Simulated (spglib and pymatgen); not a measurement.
**SrMnO3: one structure**

```cif
data_Mn6O18Sr6
_chemical_formula_sum 'Sr6 Mn6 O18'
_space_group_name_H-M_alt 'P63/mmc'
_space_group_IT_number 194
_space_group_name_Hall '-P 6c 2c'
_cell_length_a 5.42141
_cell_length_b 5.42141
_cell_length_c 13.37753
_cell_angle_alpha 90.000
_cell_angle_beta 90.000
_cell_angle_gamma 120.000
loop_
_atom_site_label
_atom_site_type_symbol
_atom_site_symmetry_multiplicity
_atom_site_Wyckoff_symbol
_atom_site_fract_x
_atom_site_fract_y
_atom_site_fract_z
_atom_site_occupancy
Sr1 Sr 2 b 0.00000 0.00000 0.25000 1
Sr2 Sr 4 f 0.33333 0.66667 0.08978 1
Mn1 Mn 2 a 0.00000 0.00000 0.00000 1
Mn2 Mn 4 f 0.66667 0.33333 0.15585 1
O1 O 6 h 0.51439 0.02878 0.25000 1
O2 O 12 k 0.32931 0.16466 0.08112 1
```

Question: Which lines does a powder of this crystal give with Fe Kα radiation (λ = 1.93735 Å)?

Answer: Simulated powder pattern, Fe Kα, λ = 1.93735 Å (kinematic, ideal powder, no thermal factors, no anomalous dispersion; the 30 strongest lines at most, above 1 %, up to 2θ = 90°):

```csv
2θ (°),d (Å),I/Imax (%),hkl
25.26,4.430,2.6,(1 0 -1 1)
29.20,3.843,1.2,(1 0 -1 2)
34.87,3.233,26,(1 0 -1 3)
41.66,2.724,64,(1 0 -1 4)
41.88,2.711,100,(1 1 -2 0)
49.25,2.325,13,(1 0 -1 5)
49.54,2.312,1.5,(2 0 -2 1)
51.50,2.230,7.6,(0006)
51.86,2.215,11,(2 0 -2 2)
54.77,2.106,1.4,(1 1 -2 4)
55.59,2.077,27,(2 0 -2 3)
60.55,1.921,43,(2 0 -2 4)
66.36,1.770,7.7,(1 0 -1 7)
66.59,1.765,12,(2 0 -2 5)
68.46,1.722,1.4,(1 1 -2 6)
71.96,1.649,5.5,(2 1 -3 3)
75.89,1.575,4.6,(1 0 -1 8)
76.33,1.568,23,(2 1 -3 4)
76.48,1.565,18,(3 0 -3 0)
81.63,1.482,7.4,(2 0 -2 7)
81.84,1.479,7.5,(2 1 -3 5)
85.79,1.423,2.3,(1 1 -2 8)
86.25,1.417,6.0,(1 0 -1 9)
```

Coordinates from mp-1193101 of the Materials Project (computed, not measured). Analysis: spglib and pymatgen, 0.01 Å.
